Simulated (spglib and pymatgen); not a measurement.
Space group C2/c (No. 15); a = 16.7774 Å, b = 8.0010 Å, c = 19.4513 Å, α = 90.00°, β = 105.94°, γ = 90.00°

```csv
atom,site,symmetry,x,y,z
Cs,8f,1,0.2549,0.2846,0.1473
Cs,8f,1,0.0882,0.2293,0.4378
Sn,8f,1,0.0461,0.7332,0.1542
Te,8f,1,0.4149,0.2226,0.0368
Te,8f,1,0.2989,0.2954,0.3565
Te,8f,1,0.0760,0.4359,0.2365
Te,4e,2,0.0000,0.0427,0.7500
```

### Question
List the strongest reflections for Cu Kα radiation (λ = 1.54184 Å).

### Answer
Simulated powder pattern, Cu Kα, λ = 1.54184 Å (kinematic, ideal powder, no thermal factors, no anomalous dispersion; the 30 strongest lines at most, above 1 %, up to 2θ = 90°):

```json
[
 {"2θ (°)": "9.46", "d (Å)": "9.352", "I/Imax (%)": "19", "hkl": "(002)"},
 {"2θ (°)": "10.97", "d (Å)": "8.066", "I/Imax (%)": "25", "hkl": "(200)"},
 {"2θ (°)": "13.76", "d (Å)": "6.436", "I/Imax (%)": "19", "hkl": "(111)"},
 {"2θ (°)": "21.46", "d (Å)": "4.140", "I/Imax (%)": "33", "hkl": "(-4 0 2)"},
 {"2θ (°)": "21.69", "d (Å)": "4.098", "I/Imax (%)": "16", "hkl": "(-3 1 3)"},
 {"2θ (°)": "22.22", "d (Å)": "4.001", "I/Imax (%)": "69", "hkl": "(020)"},
 {"2θ (°)": "22.73", "d (Å)": "3.912", "I/Imax (%)": "20", "hkl": "(021)"},
 {"2θ (°)": "24.20", "d (Å)": "3.678", "I/Imax (%)": "31", "hkl": "(022)"},
 {"2θ (°)": "24.49", "d (Å)": "3.635", "I/Imax (%)": "100", "hkl": "(204)"},
 {"2θ (°)": "24.88", "d (Å)": "3.578", "I/Imax (%)": "55", "hkl": "(-4 0 4)"},
 {"2θ (°)": "25.51", "d (Å)": "3.492", "I/Imax (%)": "17", "hkl": "(-2 2 2)"},
 {"2θ (°)": "27.09", "d (Å)": "3.291", "I/Imax (%)": "17", "hkl": "(313)"},
 {"2θ (°)": "27.70", "d (Å)": "3.220", "I/Imax (%)": "41", "hkl": "(-2 0 6)"},
 {"2θ (°)": "27.72", "d (Å)": "3.218", "I/Imax (%)": "22", "hkl": "(222)"},
 {"2θ (°)": "28.22", "d (Å)": "3.162", "I/Imax (%)": "24", "hkl": "(115)"},
 {"2θ (°)": "28.99", "d (Å)": "3.080", "I/Imax (%)": "16", "hkl": "(-5 1 1)"},
 {"2θ (°)": "29.38", "d (Å)": "3.040", "I/Imax (%)": "41", "hkl": "(024)"},
 {"2θ (°)": "31.09", "d (Å)": "2.877", "I/Imax (%)": "19", "hkl": "(-4 2 2)"},
 {"2θ (°)": "33.30", "d (Å)": "2.690", "I/Imax (%)": "19", "hkl": "(224)"},
 {"2θ (°)": "33.32", "d (Å)": "2.689", "I/Imax (%)": "22", "hkl": "(600)"},
 {"2θ (°)": "33.60", "d (Å)": "2.667", "I/Imax (%)": "43", "hkl": "(-4 2 4)"},
 {"2θ (°)": "35.80", "d (Å)": "2.508", "I/Imax (%)": "15", "hkl": "(-2 2 6)"},
 {"2θ (°)": "36.54", "d (Å)": "2.459", "I/Imax (%)": "20", "hkl": "(026)"},
 {"2θ (°)": "40.61", "d (Å)": "2.222", "I/Imax (%)": "16", "hkl": "(226)+(027)"},
 {"2θ (°)": "43.80", "d (Å)": "2.067", "I/Imax (%)": "17", "hkl": "(622)"},
 {"2θ (°)": "45.80", "d (Å)": "1.981", "I/Imax (%)": "26", "hkl": "(-7 1 7)"},
 {"2θ (°)": "46.72", "d (Å)": "1.944", "I/Imax (%)": "21", "hkl": "(-2 4 1)"},
 {"2θ (°)": "47.28", "d (Å)": "1.923", "I/Imax (%)": "16", "hkl": "(426)"},
 {"2θ (°)": "48.68", "d (Å)": "1.870", "I/Imax (%)": "19", "hkl": "(0 0 10)"},
 {"2θ (°)": "51.83", "d (Å)": "1.764", "I/Imax (%)": "15", "hkl": "(045)"}
]
```

Coordinates from mp-505014 of the Materials Project (computed, not measured). Worked out with spglib and pymatgen to 0.01 Å.
